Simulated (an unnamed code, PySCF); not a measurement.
Reaction (SMILES): CCC=[OH+] -> C[C@H]1C[OH+]1
Each molecule is optimised on its own at B3LYP-D3(BJ)/def2-TZVP (unnamed code), one conformer each, not searched for the lowest.

Quantity: isomerisation energy (enthalpy at 298 K, with B3LYP-D3(BJ) rigid-rotor harmonic-oscillator terms from PySCF), in kcal/mol. Valence correlation only, unless marked. No spin-orbit coupling. Non-relativistic. CBS marks a two-point X^-3 extrapolation of the correlation energy; Hartree-Fock from the larger set. [CCSD(T)-MP2]/basis is that difference in the basis named.

```
level                                                     program  isomerisation energy (kcal/mol)
-------------------------------------------------  --------------  -------------------------------
SVWN5/def2-TZVPD                                          unnamed                             21.0
BLYP-D4/def2-TZVPD                                unnamed + dftd4                             22.0
revPBE-D3(BJ)/def2-TZVPD                          unnamed + dftd3                             21.0
revPBE/def2-TZVPD                                         unnamed                             20.5
r2SCAN-D3(BJ)/def2-TZVPD                          unnamed + dftd3                             21.0
HSE06-D4/def2-TZVPD                               unnamed + dftd4                             20.9
SCS-MP2/6-31G                                             unnamed                             19.1
CCSD(T)/6-31G*                                            unnamed                             19.2
RI-MP2/CBS(cc-pVTZ,cc-pVQZ)+[CCSD(T)-MP2]/cc-pVDZ         unnamed                             19.8
RI-MP2/CBS(cc-pVTZ,cc-pVQZ)+[CCSD(T)-MP2]/cc-pVTZ         unnamed                             20.0
```
